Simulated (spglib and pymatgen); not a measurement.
```
CELL_PARAMETERS angstrom
      7.32326     0.00000     0.00000
     -3.66163     6.34213     0.00000
      0.00000     0.00000     5.83853
ATOMIC_POSITIONS crystal
  Sm 0.16948 0.33897 0.25000
  Sm 0.83052 0.66103 0.75000
  Sm 0.83052 0.16948 0.75000
  Sm 0.16948 0.83052 0.25000
  Sm 0.66103 0.83052 0.25000
  Sm 0.33897 0.16948 0.75000
  Tm 0.33333 0.66667 0.75000
  Tm 0.66667 0.33333 0.25000
```

Q: Give the reciprocal lattice vectors (with 2π) and the volume of the Brillouin zone.

A: rows in 1/Å:
```
0.8580  0.4954  0.0000
0.0000  0.9907  0.0000
0.0000  0.0000  1.0762
```

Zone volume 0.9147 Å⁻³.

Q: How many irreducible k-points remain of a Γ-centred 7×7×8 mesh, with time reversal?

A: 40 of 392.

Structure: Materials Project mp-979973, relaxed with DFT. Worked out with spglib and pymatgen to 0.01 Å.
